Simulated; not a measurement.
# S on Pt(110): change of the work function, part 2 of 4

Aim: the work function of Pt(110) at several coverages of S (hollow site), and the dipole that each adsorbate carries.

Plane-wave DFT, PBE, built-in PAW (the session's first sound run).

So far, work function, upper face (eV): step 2 (the clean slab) 5.32.

### 3. The covered slab, k-mesh 4×6×1, coverage 0.25 ML

System of this step: Pt20S (S/Pt(110)). The cell holds 21 atoms: 20 Pt and 1 S. Its edges and angles: a = 7.840 Å, b = 5.544 Å, c = 24.366 Å, α = 90.0°, β = 90.0°, γ = 90.0°. Vacuum lies along c.

The clean slab as it ended is repeated in the plane and the adsorbate is set on one face; the cell's size fixes the coverage, and the k-mesh shrinks with it to keep the sampling density about even. Adsorbate and upper layers relax, since the dipole depends on the height.

input.yaml

```yaml
crystal:
  lattice:
    - [7.84, 0.0, 0.0]
    - [0.0, 5.5437171646, 0.0]
    - [0.0, 0.0, 24.3663193542]
  atoms:
    - { symbol: Pt, position: [0.0, 0.0, 0.3693623099] }
    - { symbol: Pt, position: [0.25, 0.25, 0.4262412038] }
    - { symbol: Pt, position: [0.0, 0.0, 0.4846759346] }
    - { symbol: Pt, position: [0.25, 0.25, 0.5473695443] }
    - { symbol: Pt, position: [0.0, 0.0, 0.5977790693] }
    - { symbol: Pt, position: [0.0, 0.5, 0.3693623099] }
    - { symbol: Pt, position: [0.25, 0.75, 0.4262412038] }
    - { symbol: Pt, position: [0.0, 0.5, 0.4846759346] }
    - { symbol: Pt, position: [0.25, 0.75, 0.5473695443] }
    - { symbol: Pt, position: [0.0, 0.5, 0.5977790693] }
    - { symbol: Pt, position: [0.5, 0.0, 0.3693623099] }
    - { symbol: Pt, position: [0.75, 0.25, 0.4262412038] }
    - { symbol: Pt, position: [0.5, 0.0, 0.4846759346] }
    - { symbol: Pt, position: [0.75, 0.25, 0.5473695443] }
    - { symbol: Pt, position: [0.5, 0.0, 0.5977790693] }
    - { symbol: Pt, position: [0.5, 0.5, 0.3693623099] }
    - { symbol: Pt, position: [0.75, 0.75, 0.4262412038] }
    - { symbol: Pt, position: [0.5, 0.5, 0.4846759346] }
    - { symbol: Pt, position: [0.75, 0.75, 0.5473695443] }
    - { symbol: Pt, position: [0.5, 0.5, 0.5977790693] }
    - { symbol: S, position: [0.25, 0.25, 0.6306376901] }
kpoints:
  mp_grid: { grid: [4, 6, 1] }
hamiltonian:
  xc: pbe
scf:
  occupations: { method: fermi_dirac, width: 0.1 }
  convergence: { dr2_threshold: 1.0e-08 }
efield:
  axis: 3
  dipole_correction: true
  ramp_position: 0.97
  ramp_width: 0.06
relax:
  f_tol: 0.02
  max_steps: 60
  constraints: [{ sites: [0, 1, 5, 6, 10, 11, 15, 16] }]
output:
  bader: true
  dos: { projected: true, e_range: [-8, 4] }
  write_potential: true
  write_density: true
  volumetric_format: npy
  elf: true
```

Started as:

```bash
$ dft run input.yaml --threads 4 --pin off --max-ram 12288MiB --backend cpu --events-out ev --progress --plain --runs-dir out
```

Numbers of over 12 decimals in the logs are rounded to 6 here.

Log:

```text
[...]
Crystal: 21 atoms, lattice volume = 1059.027 Å³
Basis set: ecut = 420 eV, 20661 PW (Γ), exchange–correlation on 108×80×360 points (8 copies of the dense FFT grid, shifted against one another)
Bands: 220, of which v1, the nominal top of the filled ones, is band 183 counted from 1 (182 counted from 0)
Symmetry: 4 space group operations
[...]
k-points: 12 of 24
[...]
SCF iter   1: F=—  HF=-251353.546602 eV  |F-HF|=—  |Δ(HF+E_count)|=         —  Δρ=8.23e-3  dr2=7.68e0  ethr=1.77e-3  p=-0.015 e·Å  D=-2.63e-3 V/Å  ΔV_dip=0.06 eV  dr2_dipole=2.29e0  V_vac-E_F(+/−)=5.01/4.95 eV  ⟨swp⟩=7.9  Hψ=11618  notcnv=0  defer=114
[...]
SCF iter  12: F=-251353.401971 eV  HF=-251353.401971 eV  |F-HF|=5.27e-8  |Δ(HF+E_count)|=   1.02e-7  Δρ=5.08e-7  dr2=4.75e-9  ethr=2.73e-12  p=0.027 e·Å  D=4.59e-3 V/Å  ΔV_dip=-0.11 eV  dr2_dipole=5.60e-11  V_vac-E_F(+/−)=5.15/5.26 eV  ⟨swp⟩=19.5  Hψ=20567  notcnv=0
SCF 1 converged in 12 iterations: F = -251353.401971 eV  dr2 = 4.75e-9
[...]
relax step   1: F+E_penalty+E_count = -251353.40197071 eV  Δ(F+E_penalty+E_count) = +0.000e0 eV  max|allowed force component| = 6.401e0 eV/Å  Δτ_max = 0.0000 Å  (12 SCF iters, accepted)
[...]
SCF iter  12: F=-251354.294792 eV  HF=-251354.294792 eV  |F-HF|=2.85e-8  |Δ(HF+E_count)|=   3.80e-8  Δρ=6.47e-7  dr2=9.47e-9  ethr=2.73e-12  p=-0.000 e·Å  D=-1.64e-5 V/Å  ΔV_dip=0.00 eV  dr2_dipole=8.93e-11  V_vac-E_F(+/−)=5.31/5.31 eV  ⟨swp⟩=13.2  Hψ=19849  notcnv=0
SCF 2 converged in 12 iterations: F = -251354.294792 eV  dr2 = 9.47e-9
relax step   2: F+E_penalty+E_count = -251354.29479153 eV  Δ(F+E_penalty+E_count) = -8.928e-1 eV  max|allowed force component| = 4.313e-1 eV/Å  Δτ_max = 0.1782 Å  (12 SCF iters, accepted)
SCF iter   1: F=—  HF=-251354.423202 eV  |F-HF|=—  |Δ(HF+E_count)|=         —  Δρ=4.28e-3  dr2=4.25e-1  ethr=1.36e-3  p=-0.000 e·Å  D=-1.62e-5 V/Å  ΔV_dip=0.00 eV  dr2_dipole=1.03e-1  V_vac-E_F(+/−)=5.31/5.31 eV  ⟨swp⟩=4.3  Hψ=5388  notcnv=0  defer=188
[...]
SCF iter  11: F=-251354.398279 eV  HF=-251354.398279 eV  |F-HF|=2.22e-8  |Δ(HF+E_count)|=   9.04e-8  Δρ=6.65e-7  dr2=9.38e-9  ethr=2.73e-12  p=0.007 e·Å  D=1.25e-3 V/Å  ΔV_dip=-0.03 eV  dr2_dipole=1.40e-10  V_vac-E_F(+/−)=5.29/5.32 eV  ⟨swp⟩=12.8  Hψ=19687  notcnv=0
SCF 3 converged in 11 iterations: F = -251354.398279 eV  dr2 = 9.38e-9
relax step   3: F+E_penalty+E_count = -251354.39827902 eV  Δ(F+E_penalty+E_count) = -1.035e-1 eV  max|allowed force component| = 2.959e-1 eV/Å  Δτ_max = 0.0695 Å  (11 SCF iters, accepted)
[...]
relax step   4: F+E_penalty+E_count = -251354.41670051 eV  Δ(F+E_penalty+E_count) = -1.842e-2 eV  max|allowed force component| = 1.762e-1 eV/Å  Δτ_max = 0.0473 Å  (10 SCF iters, accepted)
[...]
relax step   5: F+E_penalty+E_count = -251354.41927536 eV  Δ(F+E_penalty+E_count) = -2.575e-3 eV  max|allowed force component| = 2.674e-2 eV/Å  Δτ_max = 0.0193 Å  (9 SCF iters, accepted)
SCF iter   1: F=—  HF=-251354.418624 eV  |F-HF|=—  |Δ(HF+E_count)|=         —  Δρ=3.74e-4  dr2=1.25e-3  ethr=3.36e-6  p=0.004 e·Å  D=6.90e-4 V/Å  ΔV_dip=-0.02 eV  dr2_dipole=1.66e-4  V_vac-E_F(+/−)=5.31/5.32 eV  ⟨swp⟩=2.1  Hψ=4617  notcnv=0  defer=134
[...]
SCF iter   9: F=-251354.419708 eV  HF=-251354.419708 eV  |F-HF|=8.59e-9  |Δ(HF+E_count)|=   2.18e-8  Δρ=2.50e-7  dr2=1.38e-9  ethr=2.73e-12  p=0.004 e·Å  D=6.09e-4 V/Å  ΔV_dip=-0.01 eV  dr2_dipole=1.46e-10  V_vac-E_F(+/−)=5.31/5.32 eV  ⟨swp⟩=11.7  Hψ=17143  notcnv=0
SCF 6 converged in 9 iterations: F = -251354.419708 eV  dr2 = 1.38e-9
relax step   6: F+E_penalty+E_count = -251354.41970813 eV  Δ(F+E_penalty+E_count) = -4.328e-4 eV  max|allowed force component| = 2.841e-3 eV/Å  Δτ_max = 0.0079 Å  (9 SCF iters, accepted)
NSCF: frozen V_eff on 12 k-points
[...]
WARN: The output density's exchange-correlation potential varies sharply where the density is thin. Do not read a vacuum level from v_tot or v_xc, or from such a field of the output density. On a cell that repeats whose density bears no net charge and no dipole along the vacuum's axis use v_es (v_loc + v_h of the components); under efield.dipole_correction with no amplitude use v_es + v_field, which holds any externa [...]
SCF converged after 9 iterations
Free energy (F): -251354.419708 eV
[...]
Internal energy: -251353.287708 eV  (E = F + TS)
E sigma→0 (E₀):  -251353.853708 eV
Entropy (-TS):   -1.132000 eV (-53.905 meV/atom)
Fermi energy:    3.025452 eV
Dipole field:    D = 0.000616 V/Å  (p = 0.003606 e·Å, saw-weighted, corrected)
Work function:   Φ+ = 5.3078 eV   Φ− = 5.3228 eV
[...]
--- Forces (eV/Å), atoms counted from 1 ---
  atom   1  Pt     0.02777550    -0.00868643     0.65012962
  atom   2  Pt     0.00000000     0.00000000    -0.95249778
  atom   3  Pt     0.00013268     0.00104884     0.00076235
  atom   4  Pt     0.00000000     0.00000000    -0.00284116
  atom   5  Pt     0.00022141    -0.00021016     0.00000618
  atom   6  Pt     0.02777550     0.00868643     0.65012962
  atom   7  Pt     0.00000000     0.00000000    -0.56245906
  atom   8  Pt     0.00013268    -0.00104884     0.00076235
  atom   9  Pt     0.00000000     0.00000000     0.00206129
  atom  10  Pt     0.00022141     0.00021016     0.00000618
  atom  11  Pt    -0.02777550    -0.00868643     0.65012962
  atom  12  Pt     0.00000000     0.00000000    -0.64725934
  atom  13  Pt    -0.00013268     0.00104884     0.00076235
  atom  14  Pt     0.00000000     0.00000000     0.00193185
  atom  15  Pt    -0.00022141    -0.00021016     0.00000618
  atom  16  Pt    -0.02777550     0.00868643     0.65012962
  atom  17  Pt     0.00000000     0.00000000    -0.44291295
  atom  18  Pt    -0.00013268    -0.00104884     0.00076235
  atom  19  Pt     0.00000000     0.00000000     0.00059163
  atom  20  Pt    -0.00022141     0.00021016     0.00000618
  atom  21  S      0.00000000     0.00000000    -0.00021552
  max |Σ_I F_I| component: 8.44e-6 eV/Å
--- Band table (eV; the first three rows and the last of 12) ---
  k-point 0: bands = [... 179 lower, 3.0353, 3.0817, 3.1010, 3.1407, 3.1896, 3.2086, 3.2502, 3.2715, ... 33 higher]
  k-point 1: bands = [... 179 lower, 2.8923, 2.9469, 3.0052, 3.0495, 3.1438, 3.1553, 3.1741, 3.2464, ... 33 higher]
  k-point 2: bands = [... 179 lower, 2.6133, 2.6682, 2.6855, 2.7313, 2.8565, 3.1024, 3.1338, 3.2279, ... 33 higher]
  k-point 11: bands = [... 179 lower, 2.7869, 2.8038, 2.8045, 2.8176, 2.8312, 2.9197, 2.9432, 2.9918, ... 33 higher]
--- Relaxed structure (6 steps of the walk, 6 accepted, 0 SCFs on fresh bases) ---
  F+E_penalty+E_count = -251354.41970813 eV   max|allowed force component| = 2.841e-3 eV/Å
  atoms:
    - { symbol: Pt, position: [0.0, 0.0, 0.3693623099] }
    - { symbol: Pt, position: [0.25, 0.25, 0.4262412038] }
    - { symbol: Pt, position: [-0.010670, -0.0018103, 0.486141] }
    - { symbol: Pt, position: [0.25, 0.25, 0.537545] }
    - { symbol: Pt, position: [0.013345, -0.00163669, 0.603045] }
    - { symbol: Pt, position: [0.0, 0.5, 0.3693623099] }
    - { symbol: Pt, position: [0.25, 0.75, 0.4262412038] }
    - { symbol: Pt, position: [-0.010670, 0.501810, 0.486141] }
    - { symbol: Pt, position: [0.25, 0.75, 0.542365] }
    - { symbol: Pt, position: [0.013345, 0.501637, 0.603045] }
    - { symbol: Pt, position: [0.5, 0.0, 0.3693623099] }
    - { symbol: Pt, position: [0.75, 0.25, 0.4262412038] }
    - { symbol: Pt, position: [0.510670, -0.0018103, 0.486141] }
    - { symbol: Pt, position: [0.75, 0.25, 0.553717] }
    - { symbol: Pt, position: [0.486655, -0.00163669, 0.603045] }
    - { symbol: Pt, position: [0.5, 0.5, 0.3693623099] }
    - { symbol: Pt, position: [0.75, 0.75, 0.4262412038] }
    - { symbol: Pt, position: [0.510670, 0.501810, 0.486141] }
    - { symbol: Pt, position: [0.75, 0.75, 0.557471] }
    - { symbol: Pt, position: [0.486655, 0.501637, 0.603045] }
    - { symbol: S, position: [0.25, 0.25, 0.636808] }
--- Bader charges: 21 sites ---
  site symbol  charge [e]  shift [e]
     0     Pt     -0.0407     0.0000
     1     Pt      0.0166     0.0001
     2     Pt      0.0291     0.0000
     3     Pt      0.0843     0.0016
     4     Pt      0.0221     0.0013
     5     Pt     -0.0407     0.0000
     6     Pt      0.0193     0.0000
     7     Pt      0.0291     0.0000
     8     Pt      0.0138     0.0000
     9     Pt      0.0222     0.0013
    10     Pt     -0.0407     0.0000
    11     Pt      0.0258     0.0000
    12     Pt      0.0291     0.0000
    13     Pt      0.0092     0.0000
    14     Pt      0.0222     0.0013
    15     Pt     -0.0407     0.0000
    16     Pt      0.0311     0.0000
    17     Pt      0.0291     0.0000
    18     Pt     -0.0585     0.0002
    19     Pt      0.0221     0.0013
    20      S     -0.1837     0.0065
  estimated error of the sums over rays = 5.1e-4 e
```

The job ended after 11 min (4 threads of Arm Neoverse V1, shared host; peak memory 5.7 GiB).

Step by step:

```tsv
step	energy less that of the first step (eV)	largest force component (eV/Å)
1	0.0000	6.4013
2	-0.8928	0.4313
3	-0.9963	0.2959
4	-1.0147	0.1762
5	-1.0173	0.0267
6	-1.0177	0.0028
```

Forces are held to the 4 operations that the run works with; a distortion that breaks them can't arise in this run.

The atoms that moved most (Å):

```tsv
atom	dx	dy	dz	length
Pt19	0.000	0.000	0.246	0.246
Pt4	0.000	0.000	-0.239	0.239
Pt20	-0.105	0.009	0.128	0.166
Pt15	-0.105	-0.009	0.128	0.166
Pt10	0.105	0.009	0.128	0.166
Pt5	0.105	-0.009	0.128	0.166
Pt14	0.000	0.000	0.155	0.155
S21	0.000	0.000	0.150	0.150
```

Final coordinates:

```cif
data_structure
_symmetry_space_group_name_H-M 'P 1'
_symmetry_Int_Tables_number 1
_cell_length_a 7.8400
_cell_length_b 5.5437
_cell_length_c 24.3663
_cell_angle_alpha 90.000
_cell_angle_beta 90.000
_cell_angle_gamma 90.000
_cell_volume 1059.03
loop_
_atom_site_label
_atom_site_type_symbol
_atom_site_fract_x
_atom_site_fract_y
_atom_site_fract_z
_atom_site_occupancy
Pt1 Pt 0.00000 0.00000 0.36936 1
Pt2 Pt 0.25000 0.25000 0.42624 1
Pt3 Pt 0.98933 0.99819 0.48614 1
Pt4 Pt 0.25000 0.25000 0.53754 1
Pt5 Pt 0.01335 0.99836 0.60304 1
Pt6 Pt 0.00000 0.50000 0.36936 1
Pt7 Pt 0.25000 0.75000 0.42624 1
Pt8 Pt 0.98933 0.50181 0.48614 1
Pt9 Pt 0.25000 0.75000 0.54237 1
Pt10 Pt 0.01335 0.50164 0.60304 1
Pt11 Pt 0.50000 0.00000 0.36936 1
Pt12 Pt 0.75000 0.25000 0.42624 1
Pt13 Pt 0.51067 0.99819 0.48614 1
Pt14 Pt 0.75000 0.25000 0.55372 1
Pt15 Pt 0.48665 0.99836 0.60304 1
Pt16 Pt 0.50000 0.50000 0.36936 1
Pt17 Pt 0.75000 0.75000 0.42624 1
Pt18 Pt 0.51067 0.50181 0.48614 1
Pt19 Pt 0.75000 0.75000 0.55747 1
Pt20 Pt 0.48665 0.50164 0.60304 1
S21 S 0.25000 0.25000 0.63681 1
```

Numbers from this step:

* energy at zero smearing: -251353.8537 eV
* work function, upper face: 5.308 eV
* dipole along the normal: 0.003606 e·Å

Running mean over 1.386 Å of the planar mean; the ramp of the sawtooth is left out. The electron's electrostatic potential energy less the Fermi level by z:

```tsv
z (Å)	electron's electrostatic potential energy less the Fermi level (eV)
3.0	5.32
3.5	5.32
4.0	5.32
4.5	5.32
5.0	5.32
5.5	5.32
6.0	5.30
6.5	5.25
7.0	5.02
7.5	4.03
8.0	0.310
8.5	-5.79
9.0	-10.2
9.5	-11.5
10.0	-11.8
10.5	-11.6
11.0	-11.2
11.5	-11.3
12.0	-11.4
12.5	-10.8
13.0	-10.7
13.5	-11.6
14.0	-12.4
14.5	-12.5
15.0	-9.85
15.5	-4.18
16.0	1.39
16.5	4.03
17.0	5.00
17.5	5.24
18.0	5.29
18.5	5.30
19.0	5.31
19.5	5.31
20.0	5.31
20.5	5.31
21.0	5.31
```

The density of states has structure finer than the step of the table below, so its rows give means over 0.5 eV, whole bins alone (the curve runs from -8 to 1.98 eV). Peaks (eV: height): -4.18: 50.6, -3.94: 47.1, -3.40: 44.6, -2.92: 58.4, -2.86: 78.7, -0.30: 52.8, 0.09: 44.9.

Density of states against energy, zero at the Fermi level; means over each step:

energy (eV), density of states (states/eV a cell) and a bar:
```
     -7.5        3.7 
     -7.0        6.2 ##
     -6.5       12.7 #######
     -6.0       16.8 ###########
     -5.5       24.3 #################
     -5.0       24.8 #################
     -4.5       22.4 ###############
     -4.0       37.6 ############################
     -3.5       31.2 ######################
     -3.0       39.3 #############################
     -2.5       30.3 ######################
     -2.0       31.1 ######################
     -1.5       33.9 #########################
     -1.0       32.9 ########################
     -0.5       40.4 ##############################
      0.0       35.3 ##########################
      0.5       12.0 #######
      1.0        7.1 ###
      1.5        6.4 ##
```

Projected DOS per atom over height of the atomic layer and energy from the Fermi level. Layers: Pt4 Pt4 Pt4 Pt3 Pt Pt4 S from below.

Values in states/eV, 22 rows by 7 columns, each cell a mean:
```
0.25 0.27 0.18 0.24 0.31 0.27 0.34
0.28 0.25 0.22 0.29 0.25 0.29 0.42
0.32 0.32 0.27 0.32 0.29 0.39 0.50
0.72 0.67 0.71 0.74 0.56 0.64 0.66
2.32 1.83 1.96 1.56 1.13 1.54 0.37
2.73 1.74 1.42 1.77 1.76 2.10 0.35
1.99 1.37 1.11 1.59 1.88 1.98 0.30
2.19 1.33 1.50 1.31 1.63 1.72 0.36
2.21 1.19 1.54 1.15 1.22 1.98 0.30
1.81 1.17 1.11 1.09 1.68 1.65 0.56
2.18 1.62 2.06 1.54 1.60 2.18 0.50
1.58 1.54 1.56 1.49 1.68 1.70 0.41
1.37 1.73 1.41 1.67 1.85 1.59 0.59
1.49 2.04 1.49 1.91 2.28 1.56 0.33
0.74 1.43 1.06 1.14 1.23 0.87 0.55
0.66 1.60 1.49 1.45 1.12 0.86 0.66
0.74 1.45 1.76 1.32 0.97 0.66 0.67
0.31 0.94 1.28 1.15 0.93 0.48 0.78
0.19 0.66 0.78 0.97 0.50 0.46 1.29
0.14 0.32 0.31 0.50 0.33 0.36 1.04
0.06 0.18 0.22 0.27 0.20 0.31 0.79
0.03 0.09 0.15 0.13 0.11 0.08 0.13
```
Columns: height of the atomic layer (Å) from 9 to 15.5 (not evenly spaced); rows upwards: energy from the Fermi level (eV) from -7.96 to 1.95.

Valence density in the ca plane at fractional y = 0.250, with atoms of Pt and S within 0.2 Å of it. It is the smooth field of the valence electrons, not physical close to the nuclei.

Values in units of 1e0 e/Å³, 11 rows by 16 columns, each cell a mean:
```
0.0 0.2 0.3 0.2 0.3 0.3 0.2 0.3 0.2 0.0 0.0 0.0 0.0 0.0 0.0 0.0
0.0 0.1 0.5 2.5 0.5 0.4 2.5 0.7 0.1 0.0 0.0 0.0 0.0 0.0 0.0 0.0
0.0 0.1 1.6 9.4 1.6 1.0 9.2 2.3 0.1 0.0 0.0 0.0 0.0 0.0 0.0 0.0
0.0 0.1 0.7 4.1 0.7 0.5 4.0 1.0 0.1 0.0 0.0 0.0 0.0 0.0 0.0 0.0
0.0 0.2 0.3 0.3 0.3 0.3 0.3 0.3 0.1 0.0 0.0 0.0 0.0 0.0 0.0 0.0
0.0 0.2 0.3 0.2 0.3 0.3 0.2 0.3 0.2 0.0 0.0 0.0 0.0 0.0 0.0 0.0
0.0 0.1 0.3 0.6 0.3 0.4 0.6 0.3 0.4 0.1 0.0 0.0 0.0 0.0 0.0 0.0
0.0 0.1 1.0 6.4 1.1 2.5 5.5 0.6 0.9 0.5 0.0 0.0 0.0 0.0 0.0 0.0
0.0 0.1 1.3 8.1 1.4 3.2 7.0 0.7 0.8 0.6 0.0 0.0 0.0 0.0 0.0 0.0
0.0 0.1 0.4 1.2 0.4 0.6 1.0 0.3 0.6 0.2 0.0 0.0 0.0 0.0 0.0 0.0
0.0 0.2 0.3 0.2 0.3 0.3 0.2 0.3 0.2 0.0 0.0 0.0 0.0 0.0 0.0 0.0
```
Columns run along c (16.0 Å, from fractional 0.29 to 0.95 of the cell), rows up along a (7.8 Å). Atoms in or near the plane, at fractional coordinates: Pt at (0.43, 0.25), Pt at (0.54, 0.25), Pt at (0.43, 0.75), Pt at (0.55, 0.75), S at (0.64, 0.25).

Electrostatic potential energy in the ca plane at fractional y = 0.250, with atoms of Pt and S within 0.2 Å of it. With pseudopotentials it is smooth inside the atoms' cores, unlike the true potential.

Ten even steps from '0' (-61 eV) to '9' (8 eV), each cell a mean:
```
99999999999999999999999999999999999999999999
99999999999999999999999999999999999999999999
99999998766899998667899999999999999999999999
99999996201589984113799999999999999999999999
99999984000279971000599999999999999999999999
99999984000279971000599999999999999999999999
99999996211589984113799999999999999999999999
99999998767899998667899999999999999999999999
99999999999999999999999999999999999999999999
99999999999999999999999999999999999999999999
99999999999999999999999999999999999999999999
99999999999999999999999999999999999999999999
99999999888999988889998899999999999999999999
99999997534799863358986568999999999999999999
99999985000488720016873335899999999999999999
99999983000278610005863444899999999999999999
99999985000488720016873335899999999999999999
99999997534799863358987568999999999999999999
99999999888999988889998899999999999999999999
99999999999999999999999999999999999999999999
99999999999999999999999999999999999999999999
```
Columns run along c (16.0 Å, from fractional 0.29 to 0.95 of the cell; values clipped at the 3rd and 97th percentile), rows up along a (7.8 Å). Atoms in or near the plane, at fractional coordinates: Pt at (0.43, 0.25), Pt at (0.54, 0.25), Pt at (0.43, 0.75), Pt at (0.55, 0.75), S at (0.64, 0.25).

ELF in the ca plane at fractional y = 0.250, with atoms of Pt and S within 0.2 Å of it. It is the smooth field of the valence electrons, not physical close to the nuclei.

Ten even steps from '0' (0.00) to '9' (0.90), each cell a mean:
```
01223332111223221112233211000000000000000000
01122322222222222222232211000000000000000000
00112222344222222443222110000000000000000000
00011233576422224665322100000000000000000000
00001235777632246776532100000000000000000000
00001235777632246776532100000000000000000000
00011233576422224665322100000000000000000000
00112222343222222443222110000000000000000000
01122322222222222222232211000000000000000000
01223332111223221112233211000000000000000000
01223332111223221112232211000000000000000000
01223322211222222112222221100000000000000000
01122232232222223322224565420000000000000000
00112223455322235542357888752000000000000000
00001224677532357763476369984100000000000000
00001235777633367764484039985200000000000000
00001224677532357763476469974100000000000000
00112223455322235542257888752000000000000000
01122232232222223322224555320000000000000000
01223322211222222112222221100000000000000000
01223332111223221112232211000000000000000000
```
Columns run along c (16.0 Å, from fractional 0.29 to 0.95 of the cell), rows up along a (7.8 Å). Atoms in or near the plane, at fractional coordinates: Pt at (0.43, 0.25), Pt at (0.54, 0.25), Pt at (0.43, 0.75), Pt at (0.55, 0.75), S at (0.64, 0.25).

The relaxation took 6 steps and lowered the energy by 1.0 eV; the largest force on the free atoms ends at 0.0028 eV/Å.

By hand: a sheet of dipoles makes a step −p/(ε₀A) in the electron's potential. With e/ε₀ = 180.95 V·Å, p = 0.003606 e·Å and A = 43.46 Å², that is −180.95 × (0.003606) / 43.46 = -0.015 eV, and the two vacuum levels of the run differ by -0.015 eV.

The covered face has 5.31 eV, -0.02 eV against the clean one; the bare back face has moved by +0.03 eV, a measure of how thin the slab is.

[end of part 2 of 4]

[Logs are printed without paths, hosts, clocks, repeated set-up lines and the standing remarks that a program may print on its own settings, such as how far it seeks lower states.]

[Hosts, paths, dates, database ids (printed as entryN), source tags and the programs' standing remarks are cut or masked in the printed files.]

[Maps of the electrostatic potential energy from the program leave out the sawtooth potential of an applied field or a dipole correction, so their vacuum need not be flat; planar profiles and work functions include it.]

[The density of states shown here was stored with 400 of the rows of the run's finer table, so its peaks can read low, often by over a quarter, or be missed, and its means over a window can be off by a tenth or more.]
